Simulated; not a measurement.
# Gaps and decay in BP/AlN stacks, part 5 of 5

Aim: gap, minibands and decay constants of BP/AlN superlattices of several periods. The crystals are BP zinc blende(111) and AlN zinc blende(111), on a common net of side 3.217 Å (+0.0 % and +3.4 % against typed lattice constants near PBE's). Layer spacings come from each crystal relaxed along the normal on that net, and the joins take the mean spacing. The stacks are then relaxed. The first steps treat the bulk crystals alone. r2SCAN has lattice constants of its own, so the true strain differs.

r2SCAN DFT, plane waves, PAW files (the session's first sound run).

So far. Step 10 (Band edges of the superlattice, atomic layers of each …): For the gap on the k-mesh, step 7 gave 1.31 eV; this run, with 12 atoms and atomic layers of each crystal 6×6, gives 1.27 eV. Step 11 (Minibands and complex bands along the stacking, atomic …): At the listed wavevectors the last open channel is at -0.90 eV and the next at +1.32 eV on the grid, wider than the gap, since narrow bands can fall between grid energies.

## 12. Relaxing the interfaces, stack BP 6 / AlN 2, atomic layers of each crystal 6×2

This step: r2SCAN DFT, plane waves, PAW files.

System of this step: BP (6) / AlN (2). The cell holds 8 atoms: 3 P, 3 B, 1 N and 1 Al. Cell: a = 3.217 Å, b = 3.217 Å, c = 10.508 Å, α = 98.8°, β = 81.2°, γ = 120.0°. Regions: 0: BP, 6 atoms (3 P and 3 B); 1: AlN, 2 atoms (1 N and 1 Al). The structure's axis is c.

The stack is relaxed at a fixed cell, since the spacings at the joins were only estimated. The total length stays as laid.

input.yaml

```yaml
crystal:
  lattice:
    - [3.217, 0.0, 0.0]
    - [-1.6085, 2.786003724, 0.0]
    - [1.6085, -0.928667908, 10.3426138596]
  atoms:
    - { symbol: P, position: [0.0, 0.0, 0.0] }
    - { symbol: B, position: [0.3122911607, 0.6877088393, 0.0631265178] }
    - { symbol: P, position: [0.2489651106, 0.7510348894, 0.2531046682] }
    - { symbol: B, position: [0.5612562713, 0.4387437287, 0.316231186] }
    - { symbol: P, position: [0.4979302212, 0.5020697788, 0.5062093365] }
    - { symbol: B, position: [-0.1897786181, 0.1897786181, 0.5693358543] }
    - { symbol: "N", position: [-0.2520189349, 0.2520189349, 0.7560568046] }
    - { symbol: Al, position: [0.0622403168, 0.9377596832, 0.8132790497] }
kpoints:
  mp_grid: { grid: [12, 12, 2] }
scf:
  occupations: { method: fixed }
  max_iter: 120
hamiltonian:
  xc: r2scan
output:
  eigenvalues: false
  forces: true
relax:
  f_tol: 0.02
  max_steps: 40
```

Command:

```console
> dft run input.yaml --threads 4 --pin off --max-ram 8192MiB --backend cpu --events-out ev --progress --plain --runs-dir out
```

Numbers of over 12 decimals in the logs are rounded to 6 here.

The log of the run:

```text
[...]
Crystal: 8 atoms, lattice volume = 92.696 Å³
Basis set: ecut = 500 eV, 2341 PW (Γ), exchange–correlation on 96×96×320 points (64 copies of the dense FFT grid, shifted against one another)
Bands: 24, of which v1, the nominal top of the filled ones, is band 16 counted from 1 (15 counted from 0)
Symmetry: 2 space group operations
k-points: 86 of 288 (time reversal used)
[...]
atoms:
    - { symbol: P, position: [-0.00403396, 0.00403396, 0.012068] }
    - { symbol: B, position: [0.308647, 0.691353, 0.074030] }
    - { symbol: P, position: [0.246117, 0.753883, 0.261642] }
    - { symbol: B, position: [0.558996, 0.441004, 0.323020] }
    - { symbol: P, position: [0.496557, 0.503443, 0.510346] }
    - { symbol: B, position: [-0.192985, 0.192985, 0.578975] }
    - { symbol: N, position: [-0.244135, 0.244135, 0.732422] }
    - { symbol: Al, position: [0.071722, 0.928278, 0.784840] }
[...]
[key lines of the parts left out:]
SCF converged after 2 iterations
Free energy (F): -3677.711599 eV
Fermi energy:    9.103874 eV
```

Elapsed: 41 s, on 4 threads of Arm Neoverse V2, shared host; peak memory 0.64 GiB; 2.7 min of CPU time.

Step by step:

| step | energy less that of the first step (eV) | largest force component (eV/Å) |
| --- | --- | --- |
| 1 | 0.0000 | 10.2365 |
| 2 | -1.8330 | 1.8459 |
| 3 | -2.1121 | 0.6760 |
| 4 | -2.1262 | 0.1986 |
| 5 | -2.1279 | 0.0605 |
| 6 | -2.1280 | 0.0017 |

The atoms that moved most (Å):

| atom | dx | dy | dz | length |
| --- | --- | --- | --- | --- |
| Al8 | 0.000 | 0.000 | -0.294 | 0.294 |
| N7 | 0.000 | 0.000 | -0.244 | 0.244 |
| P1 | 0.000 | 0.000 | 0.125 | 0.125 |
| B2 | 0.000 | 0.000 | 0.113 | 0.113 |
| B6 | 0.000 | 0.000 | 0.100 | 0.100 |
| P3 | 0.000 | 0.000 | 0.088 | 0.088 |
| B4 | 0.000 | 0.000 | 0.070 | 0.070 |
| P5 | 0.000 | 0.000 | 0.043 | 0.043 |

The largest force component on a free atom ends at 0.0017 eV/Å.

## 13. Band edges of the superlattice, atomic layers of each crystal 6×2

Another period, with its own band edges.

input.yaml

```yaml
crystal:
  lattice:
    - [3.217, 0.0, 0.0]
    - [-1.6085, 2.786003724, 0.0]
    - [1.6085, -0.928667908, 10.3426138596]
  atoms:
    - { symbol: P, position: [-0.0040339608, 0.0040339608, 0.012067581] }
    - { symbol: B, position: [0.3086469053, 0.6913530947, 0.0740300428] }
    - { symbol: P, position: [0.246117318, 0.753882682, 0.2616423464] }
    - { symbol: B, position: [0.5589957444, 0.4410042556, 0.3230198649] }
    - { symbol: P, position: [0.4965569869, 0.5034430131, 0.5103460288] }
    - { symbol: B, position: [-0.1929848485, 0.1929848485, 0.5789754486] }
    - { symbol: "N", position: [-0.2441349715, 0.2441349715, 0.7324221765] }
    - { symbol: Al, position: [0.0717223538, 0.9282776462, 0.7848399281] }
kpoints:
  mp_grid: { grid: [12, 12, 2] }
  band_path: { path: [VBM, CBM], npoints: 24 }
scf:
  occupations: { method: fixed }
  max_iter: 120
hamiltonian:
  xc: r2scan
output:
  eigenvalues: true
  write_potential: true
  write_density: true
  volumetric_format: npy
```

The log of the run:

```text
[...]
Crystal: 8 atoms, lattice volume = 92.696 Å³
Basis set: ecut = 500 eV, 2341 PW (Γ), exchange–correlation on 96×96×320 points (64 copies of the dense FFT grid, shifted against one another)
Bands: 24, of which v1, the nominal top of the filled ones, is band 16 counted from 1 (15 counted from 0)
Symmetry: 2 space group operations
[...]
k-points: 86 of 288 (time reversal used)
[...]
--- Band table (eV; the first three rows and the last of 86) ---
  k-point 0: bands = [... 12 lower, 8.2107, 8.6098, 9.1037, 9.1038, 11.3364, 13.0881, 13.0883, 13.1667, ... 4 higher]
  k-point 1: bands = [... 12 lower, 8.2497, 8.2498, 9.0611, 9.0612, 11.7947, 13.1731, 13.2011, 13.2013, ... 4 higher]
  k-point 2: bands = [... 12 lower, 8.0447, 8.3531, 8.5811, 8.9064, 11.6901, 12.9450, 13.3325, 13.3916, ... 4 higher]
  k-point 85: bands = [... 12 lower, 5.6667, 6.3103, 6.4729, 7.1899, 10.7436, 11.3750, 12.2010, 12.4979, ... 4 higher]
[key lines of the parts left out:]
SCF converged after 9 iterations
Free energy (F): -3677.711599 eV
Fermi energy:    9.103814 eV
```

The job ended after 38 s (4 threads; peak memory 0.62 GiB).

Electronic bands along the path, in eV, zero at the Fermi level (highest filled level under fixed occupations); v1 is the highest filled band, c1 the lowest empty one:

| point | v4 | v3 | v2 | v1 | c1 | c2 | c3 | c4 |
| --- | --- | --- | --- | --- | --- | --- | --- | --- |
| VBM | -0.89 | -0.49 | 0.00 | 0.00 | 2.23 | 3.98 | 3.98 | 4.06 |
| halfway | -2.94 | -1.89 | -1.31 | -0.98 | 2.56 | 3.19 | 3.92 | 4.84 |
| CBM | -3.72 | -2.91 | -2.16 | -1.77 | 1.47 | 2.08 | 2.63 | 3.72 |

The searched edges give 1.47 eV, under the 1.49 eV of the mesh, which misses an edge.

Between step 7 and this run (8 atoms and atomic layers of each crystal 6×2) the value for the gap on the k-mesh moves from 1.31 eV to 1.49 eV.

## 14. Minibands and complex bands along the stacking, atomic layers of each crystal 6×2

This step: r2SCAN DFT, plane waves, PAW files; complex bands by layer matching along the plane's normal.

The whole cell is now the period, so open channels are minibands and Im kz is the decay through the stack.

Edit input.yaml of step 13 so:

```diff
@@ -16,3 +16,2 @@
   mp_grid: { grid: [12, 12, 2] }
-  band_path: { path: [VBM, CBM], npoints: 24 }
 scf:
@@ -24,4 +23,6 @@
   eigenvalues: true
-  write_potential: true
-  write_density: true
-  volumetric_format: npy
+  transmission:
+    leads: [[0, 0]]
+    kpoints: [[0.0, 0.0], [0.4479, -0.4479]]
+    e_range: [-1.5, 2.97]
+    de: 0.06
```

The log of the run:

```text
[...]
Crystal: 8 atoms, lattice volume = 92.696 Å³
Basis set: ecut = 500 eV, 2341 PW (Γ), exchange–correlation on 96×96×320 points (64 copies of the dense FFT grid, shifted against one another)
Bands: 24, of which v1, the nominal top of the filled ones, is band 16 counted from 1 (15 counted from 0)
Symmetry: 2 space group operations
[...]
k-points: 86 of 288 (time reversal used)
[...]
k-point 2: bands = [... 12 lower, 8.0447, 8.3531, 8.5811, 8.9064, 11.6901, 12.9450, 13.3325, 13.3916, ... 4 higher]
  k-point 85: bands = [... 12 lower, 5.6667, 6.3103, 6.4729, 7.1899, 10.7436, 11.3750, 12.2010, 12.4979, ... 4 higher]
--- Transmission ---
  basis      : 91 plane waves across, 14 finite elements along
  points     : 2, as listed
[...]
channels       : 0.000000e0 a spin
[...]
slowest decay  : 0.1709 /Å at (0.0000, 0.0000)
[key lines of the parts left out:]
SCF converged after 9 iterations
Free energy (F): -3677.711599 eV
Fermi energy:    9.103814 eV
```

It took 14 s on 4 threads; peak memory 0.62 GiB; 53 s of CPU time.

At the listed wavevectors the last open channel is at -0.54 eV and the next at +1.50 eV on the grid, wider than the gap, since narrow bands can fall between grid energies. At +0.72 eV, the grid energy nearest the filling level (the middle of the gap on the SCF mesh), the slowest state at the listed wavevectors decays with κ = 0.171 Å⁻¹, its amplitude falling by e over 5.9 Å.

## 15. A repeat with changed settings

This step: r2SCAN DFT, plane waves, PAW files; complex bands by layer matching along the plane's normal; changed: magnetization = null, crystal.atoms[0].spin = 2.0.

This run repeats an earlier one, its twin (the minibands run), with one setting changed (starting moments or atoms; files written aside). The setting was drawn as a possible misstep, on purpose.

Edit input.yaml of step 14 so:

```diff
@@ -6,3 +6,3 @@
   atoms:
-    - { symbol: P, position: [-0.0040339608, 0.0040339608, 0.012067581] }
+    - { symbol: P, position: [-0.0040339608, 0.0040339608, 0.012067581], spin: 2.0 }
     - { symbol: B, position: [0.3086469053, 0.6913530947, 0.0740300428] }
```

The log of the run:

```text
Error: inconsistent input (magnetization.spin_polarized): false but per-atom `spin:`, `per_species`, `initial_magnetization`, `magnetic_field`, or `spin_locking` is set
```

The job ended after 0.02 s (4 threads; peak memory 0.031 GiB).

The run ended with an error.

The program's message: “Error: inconsistent input (magnetization.spin_polarized): false but per-atom `spin:`, `per_species`, `initial_magnetization`, `magnetic_field`, or `spin_locking` is set”

The change that led to it: crystal.atoms[0].spin = 2.0.

## 16. Summary of results

| Property | Result |
| --- | --- |
| gap, 2+8 layers | 1.31 eV |
| gap, 6+6 layers | 1.27 eV |
| gap, 6+2 layers | 1.47 eV |
| least decay at +0.66 eV, listed points, 2+8 layers | 0.228 Å⁻¹ |
| least decay at +0.66 eV, listed points, 6+6 layers | 0.188 Å⁻¹ |
| least decay at +0.72 eV, listed points, 6+2 layers | 0.171 Å⁻¹ |

In words: The gap is smallest for 6+6 layers and largest for 6+2, a spread of 0.20 eV (1.27 to 1.47 eV). Only the second crystal's layer differs between these two. Thickening the second crystal alone, from 2 to 6 planes, takes the gap from 1.47 to 1.27 eV. r2SCAN still narrows gaps, if less than LDA and GGA do.

[Logs are printed without paths, hosts, clocks, repeated set-up lines and the standing remarks that a program may print on its own settings, such as how far it seeks lower states.]

[Hosts, paths, dates, database ids (printed as entryN), source tags and the programs' standing remarks are cut or masked in the printed files.]
